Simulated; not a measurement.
Reaction (SMILES): C=C/C=C\C + 6 [H][H] (H2) → 5 C (CH4)

Wanted: energy of full hydrogenation (enthalpy at 298 K), in kcal/mol. Terms: dispersion terms only where a functional's name holds one; non-relativistic; LANL2DZ all-electron up to Ne; six Cartesian d functions in 6-31G* and its kin unless marked 5d; 6-311+G** with 5d; no spin-orbit coupling. Ab initio and DFT rows: single points at B3LYP-D3(BJ) geometries, with unscaled harmonic terms from B3LYP/6-31G* at its own minima.

Measured values: Active Thermochemical Tables 1.112 (ions: stationary electron), as tabulated in the package chemicals; CRC Handbook, as tabulated in the package chemicals; they hold spin-orbit and core effects, anharmonicity and other conformers. 

Value to compare with, the measured value: -108.5 kcal/mol.

| level | program | energy of full hydrogenation (enthalpy at 298 K) (kcal/mol) | error |
|---|---|---|---|
| B3LYP/STO-3G | unnamed code | -145.8 | -37.3 |
| B3LYP/3-21G | unnamed code | -123.2 | -14.7 |
| B3LYP/LANL2DZ | unnamed code | -126.5 | -18.0 |
| B3LYP/6-31G | unnamed code | -118.9 | -10.4 |
| B3LYP/6-31G* | unnamed code | -116.6 | -8.1 |
| B3LYP/6-31+G* | unnamed code | -117.7 | -9.2 |
| B3LYP/6-31G** | unnamed code | -115.2 | -6.7 |
| B3LYP/def2-SVP | unnamed code | -114.8 | -6.3 |
| B3LYP/cc-pVDZ | unnamed code | -112.1 | -3.6 |
| B3LYP/6-311+G** | unnamed code | -113.3 | -4.8 |
| B3LYP/def2-TZVPD | unnamed code | -111.0 | -2.5 |

Among the 10 habitual levels, B3LYP/STO-3G lies farthest from the measured value (-37.3 kcal/mol) and B3LYP/cc-pVDZ nearest (-3.6); 0 of 10 lie above it, and their mean absolute error is 11.9 kcal/mol, the median 8.6. One case shows no general order.

The sets are all those run for this method; left out are runs that failed, that the program found above a lower state of the same kind, or whose <S^2> lies over 0.5 above the pure value.
